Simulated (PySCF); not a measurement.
WOCl2, SMILES [O]=[W]([Cl])[Cl] (connectivity only; charge and spin as stated), neutral, multiplicity 3. Coordinates come from a B3LYP-D3(BJ)/def2-SVP optimisation. The spin state was assumed, not searched. The def2 effective core potentials stand for the cores of W; spin–orbit coupling is left out.

Calculation: B3LYP-D3(BJ)/def2-SVP in PySCF.

Harmonic wavenumbers (cm⁻¹): 100, 112, 179, 386, 402, 1041. Rotational constants (GHz): 4.015, 1.769, 1.228; symmetry number 2.

Q: Work out the zero-point energy and the ideal-gas rigid-rotor harmonic-oscillator thermochemistry at 298.15 K and 1 atm.

A: ZPE = ½ Σ hcν = ½ × 2220 cm⁻¹ = 3.17 kcal/mol. H − E(el) = 7.24 kcal/mol. Entropy in cal/(mol K): translation 42.69, rotation 26.62, vibration 11.07, spin 2.18, total 82.56. G − E(el) = -17.38 kcal/mol. Cp = 17.00 cal/(mol K). Modes under 150 cm⁻¹ make the vibrational entropy uncertain.
